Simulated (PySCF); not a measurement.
C2HO3, SMILES O=[C]C(=O)O, multiplicity 2.

Geometry: ωB97X-D3(BJ)/def2-SVP. The geometry has at least one imaginary mode, so it is a saddle point at that level. The isomer is the one that the SMILES or the coordinates give; other isomers of the formula were not compared. The values are those of a single conformer.

All values below come from ωB97X-D3(BJ)/def2-SVP in PySCF.

No scaling factor is applied to the harmonic values.

Give all harmonic wavenumbers and intensities. (An estimate is asked for; the answer gives what the named calculation found.)


| mode | ν (cm⁻¹) | IR (km/mol) | moving atoms (share of kinetic energy) |
|---|---|---|---|
| 1 | 353i | 0.2 | C 80 %, O 20 % |
| 2 | 195 | 4.2 | O 82 %, C 16 % |
| 3 | 386 | 85.6 | H 87 % |
| 4 | 504 | 23.2 | O 77 %, C 13 %, H 10 % |
| 5 | 579 | 60.1 | C 69 %, O 25 % |
| 6 | 668 | 13.6 | C 74 %, O 26 % |
| 7 | 848 | 22.4 | O 65 %, C 20 %, H 14 % |
| 8 | 1161 | 377.9 | O 43 %, H 42 %, C 15 % |
| 9 | 1396 | 162.4 | C 57 %, H 29 %, O 15 % |
| 10 | 1755 | 326.4 | C 62 %, O 37 % |
| 11 | 2247 | 144.1 | C 70 %, O 30 % |
| 12 | 3830 | 161.7 | H 94 % |
